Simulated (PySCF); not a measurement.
Gas-phase reaction: 2 Cl + 2 HBr → 2 HCl + Br₂

Method: PySCF energies plus ideal-gas RRHO corrections (1 bar). 'Table' is the NASA 1993 thermochemical table (part measured, part estimated). † marks an energy on the PBE0/def2-TZVP geometry and frequencies; other levels use their own. MP2 and CCSD(T) freeze the core. 6-31G* has spherical d functions here. Open shells (unrestricted): Cl (multiplicity 2, electronic degeneracy 6); the rest are closed-shell singlets. Spin-orbit splitting is ignored; it lowers the true energy and changes the entropy of Cl. B3LYP is the form with VWN-RPA correlation. Br: all electrons, no relativistic terms. MP2 isn't extrapolated to the basis-set limit; its ΔH°(298 K) is -264.1 kJ in def2-SVP and -320.8 kJ in def2-TZVPP. CCSD(T) isn't extrapolated to the basis-set limit; its ΔH°(298 K) is -251.6 kJ in def2-SVP and -298.0 kJ in def2-TZVPP. The harmonic model lacks anharmonicity and excited electronic states, which grow with temperature; levels with a mode under 35 cm⁻¹ are left out.

ΔH° and ΔS° at 298 K: table -323 kJ, -109 J/K; B3LYP/6-31G* -284 kJ, -114 J/K; CCSD(T)/def2-SVP† -252 kJ, -115 J/K; MP2/def2-SVP† -264 kJ, -115 J/K.

Question: With the heat capacities included, give log10 K at 600, 1000, 1200, 1600, 2500 K for each.

Answer: 
```tsv
T (K)	table	B3LYP/6-31G*	CCSD(T)/def2-SVP†	MP2/def2-SVP†
600	22.4	18.7	15.8	16.9
1000	11.0	8.7	7.0	7.6
1200	8.1	6.2	4.8	5.3
1600	4.5	3.1	2.0	2.4
2500	0.6	-0.4	-1.1	-0.8
```
Ten kJ in ΔG° is worth 0.87 decades in K at 600 K and 0.21 at 2500 K. Holding ΔH° and ΔS° at their 298 K values would give 1.1 (table), 0.0 (B3LYP/6-31G*), -0.8 (CCSD(T)/def2-SVP†) at 2500 K.
